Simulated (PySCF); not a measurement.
Gas-phase reaction: W₂O₆ = 2 WO₃

Computed with PySCF and rigid-rotor harmonic-oscillator thermochemistry at 1 bar. † marks an energy on the PBE0/def2-TZVP geometry and frequencies; other levels use their own. MP2 and CCSD(T) freeze the core. All species are closed-shell singlets. W: scalar-relativistic def2 core potential, no spin-orbit coupling. W₂O₆: computed as isolated molecules; such fragments, hydroxides, amides, oligomers or adducts are transient or little studied in the gas. MP2 isn't extrapolated to the basis-set limit. CCSD(T) isn't extrapolated to the basis-set limit. Warning, large T1 diagnostic: W₂O₆, WO₃ (CCSD(T)/def2-SVP†).

| level | ΔH°(298 K), kJ |
|---|---|
| BLYP/def2-TZVP† | ___ |
| CCSD(T)/def2-SVP† | ___ |
| HF/def2-TZVP† | 606 |
| MP2/def2-TZVPP† | 503 |
| PBE/def2-TZVP† | ___ |
| PBE0/def2-QZVP† | 523 |
| PBE0/def2-SVP† | ___ |
| PBE0/def2-TZVP | 518 |
| r2SCAN/def2-TZVP† | 521 |

Q: What belongs in the gaps?

A: 
- BLYP/def2-TZVP†, ΔH°(298 K), kJ: 444
- CCSD(T)/def2-SVP†, ΔH°(298 K), kJ: 499
- PBE/def2-TZVP†, ΔH°(298 K), kJ: 467
- PBE0/def2-SVP†, ΔH°(298 K), kJ: 496
